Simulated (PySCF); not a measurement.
Gas-phase reaction: GeI2 + 2 ICl = GeI4 + Cl2

Energies from PySCF, thermal terms from the rigid-rotor harmonic-oscillator model, ideal gas at 1 bar. † marks an energy on the PBE0/def2-TZVP geometry and frequencies; other levels use their own. MP2 freezes the core. All species are closed-shell singlets. B3LYP is the form with VWN-RPA correlation. I: scalar-relativistic def2 core potential, no spin-orbit coupling. Ge: all electrons, no relativistic terms. MP2 isn't extrapolated to the basis-set limit.

| level | ΔH°(298 K), kJ |
|---|---|
| B3LYP/def2-TZVP† | -122 |
| MP2/def2-TZVPP† | … |
| PBE0/def2-SVP† | -176 |
| PBE0/def2-TZVP | … |
| ωB97X-V/def2-TZVP† | -187 |

Q: Complete the blanks.

A: 
- MP2/def2-TZVPP†, ΔH°(298 K), kJ: -234
- PBE0/def2-TZVP, ΔH°(298 K), kJ: -169
